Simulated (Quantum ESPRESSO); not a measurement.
## Input and output of a self-consistent single point for MgB2 (P6/mmm, 3 atoms in the cell) (Quantum ESPRESSO)

Computed with PBE, SSSP 1.1.2 efficiency (PBE) pseudopotentials (plane waves; Quantum ESPRESSO).

This input was run:

```fortran
&CONTROL
 calculation = 'scf'
 prefix = 'mgb2'
 outdir = './tmp/'
 pseudo_dir = './'
 tprnfor = .true.
 tstress = .true.
/
&SYSTEM
 ibrav = 4
 celldm(1) = 5.8392537276
 celldm(3) = 1.139158575561
 nat = 3
 ntyp = 2
 ecutwfc = 40
 ecutrho = 320
 occupations = 'smearing'
 smearing = 'fermi-dirac'
 degauss = 0.0036749
/
&ELECTRONS
 conv_thr = 1e-8
 mixing_beta = 0.3
/
ATOMIC_SPECIES
Mg    24.3050  Mg.pbe-n-kjpaw_psl.0.3.0.UPF
B     10.8100  b_pbe_v1.4.uspp.F.UPF
ATOMIC_POSITIONS {angstrom}
Mg    0.0000000000    0.0000000000    0.0000000000
B     0.0000000000    1.7840123326    1.7600000000
B     1.5450000007    0.8920061663    1.7600000000
K_POINTS {automatic}
12 12 9  0 0 0
```

Log, with long lists cut:

```
     file Mg.pbe-n-kjpaw_psl.0.3.0.UPF: wavefunction(s)  3S renormalized
     G-vector sticks info
     --------------------
     sticks:   dense  smooth     PW     G-vecs:    dense   smooth      PW
     Sum         745     379    121                18997     6693    1191

     bravais-lattice index     =            4
     lattice parameter (alat)  =       5.8393  a.u.
     unit-cell volume          =     196.4205 (a.u.)^3
     number of atoms/cell      =            3
     number of atomic types    =            2
     number of electrons       =         8.00
     number of Kohn-Sham states=            8
     kinetic-energy cutoff     =      40.0000  Ry
     charge density cutoff     =     320.0000  Ry
     scf convergence threshold =      1.0E-08
     mixing beta               =       0.3000
     number of iterations used =            8  plain     mixing
     Exchange-correlation=  SLA  PW   PBX  PBC
                           (   1   4   3   4   0   0   0)

     crystal axes: (cart. coord. in units of alat)
               a(1) = (   1.000000   0.000000   0.000000 )
               a(2) = (  -0.500000   0.866025   0.000000 )
               a(3) = (   0.000000   0.000000   1.139159 )

     reciprocal axes: (cart. coord. in units 2 pi/alat)
               b(1) = (  1.000000  0.577350 -0.000000 )
               b(2) = (  0.000000  1.154701  0.000000 )
               b(3) = (  0.000000 -0.000000  0.877841 )

     ./Mg.pbe-n-kjpaw_psl.0.3.0.UPF
     Pseudo is Projector augmented-wave + core cor, Zval =  2.0
     Shape of augmentation charge: PSQ
     Using radial grid of 1129 points,  4 beta functions with:
     Q(r) pseudized with 0 coefficients

     ./b_pbe_v1.4.uspp.F.UPF
     Pseudo is Ultrasoft + core correction, Zval =  3.0
     Using radial grid of  781 points,  4 beta functions with:
     Q(r) pseudized with  8 coefficients,  rinner =    1.100   1.100   1.100

     atomic species   valence    mass     pseudopotential
     Mg                2.00    24.30500     Mg( 1.00)
     B                 3.00    10.81000     B ( 1.00)

     24 Sym. Ops., with inversion, found

   Cartesian axes

     site n.     atom                  positions (alat units)
         1        Mg     tau(   1) = (   0.0000000   0.0000000   0.0000000  )
         2        B      tau(   2) = (   0.0000000   0.5773503   0.5695793  )
         3        B      tau(   3) = (   0.5000000   0.2886751   0.5695793  )

     number of k points=    95  Fermi-Dirac smearing, width (Ry)=  0.0037
                       cart. coord. in units 2pi/alat
        k(    1) = (   0.0000000   0.0000000   0.0000000), wk =   0.0015432
        k(    2) = (   0.0000000   0.0000000   0.0975379), wk =   0.0030864
        k(    3) = (   0.0000000   0.0000000   0.1950758), wk =   0.0030864
   [... 92 lines left out ...]

     Dense  grid:    18997 G-vectors     FFT dimensions: (  36,  36,  40)

     Smooth grid:     6693 G-vectors     FFT dimensions: (  24,  24,  27)

     Initial potential from superposition of free atoms

     starting charge       7.9985, renormalised to       8.0000

     Self-consistent Calculation

     iteration #  1     ecut=    40.00 Ry     beta= 0.30
     Davidson diagonalization with overlap
     ethr =  1.00E-02,  avg # of iterations =  3.0

     total energy              =     -46.43473757 Ry
     estimated scf accuracy    <       0.30086465 Ry

     iteration #  2     ecut=    40.00 Ry     beta= 0.30
     Davidson diagonalization with overlap
     ethr =  3.76E-03,  avg # of iterations =  1.0

     total energy              =     -46.41757132 Ry
     estimated scf accuracy    <       0.06355185 Ry

     iteration #  3     ecut=    40.00 Ry     beta= 0.30
     Davidson diagonalization with overlap
     ethr =  7.94E-04,  avg # of iterations =  2.5

     total energy              =     -46.43290899 Ry
     estimated scf accuracy    <       0.00311733 Ry

   [... 4 blocks of this kind left out ...]

     iteration #  8     ecut=    40.00 Ry     beta= 0.30
     Davidson diagonalization with overlap
     ethr =  7.40E-09,  avg # of iterations =  2.4

     total energy              =     -46.43391361 Ry
     estimated scf accuracy    <       0.00000006 Ry

     iteration #  9     ecut=    40.00 Ry     beta= 0.30
     Davidson diagonalization with overlap
     ethr =  6.99E-10,  avg # of iterations =  2.6

     End of self-consistent calculation

          k = 0.0000 0.0000 0.0000 (   823 PWs)   bands (ev):

    -4.8361   4.6693   7.8968   7.8968   9.2617  13.8229  13.8229  15.5844

          k = 0.0000 0.0000 0.0975 (   841 PWs)   bands (ev):

    -4.7298   3.8691   7.9376   7.9376  10.3108  13.8590  13.8590  15.5717

   [... 93 blocks of this kind left out ...]

     the Fermi energy is     7.5298 ev

!    total energy              =     -46.43391364 Ry
     estimated scf accuracy    <          1.7E-09 Ry
     smearing contrib. (-TS)   =      -0.00030834 Ry
     internal energy E=F+TS    =     -46.43360530 Ry

     The total energy is F=E-TS. E is the sum of the following terms:
     one-electron contribution =       4.99408865 Ry
     hartree contribution      =       1.91355306 Ry
     xc contribution           =      -7.64759465 Ry
     ewald contribution        =     -14.39349015 Ry
     one-center paw contrib.   =     -31.30016221 Ry

     convergence has been achieved in   9 iterations

     Forces acting on atoms (cartesian axes, Ry/au):

     atom    1 type  1   force =     0.00000000    0.00000000    0.00000000
   [... zero for the other atoms too ...]

     Total force =     0.000000     Total SCF correction =     0.000000

          total   stress  (Ry/bohr**3)                   (kbar)     P=      -18.97
  -0.00016159  -0.00000000  -0.00000000          -23.77       -0.00       -0.00
  -0.00000000  -0.00016159   0.00000000           -0.00      -23.77        0.00
  -0.00000000   0.00000000  -0.00006378           -0.00        0.00       -9.38

   JOB DONE.
```

The run converged in 9 iterations.

The starting cell has typed, rounded lattice constants, without a prior relaxation at this level.
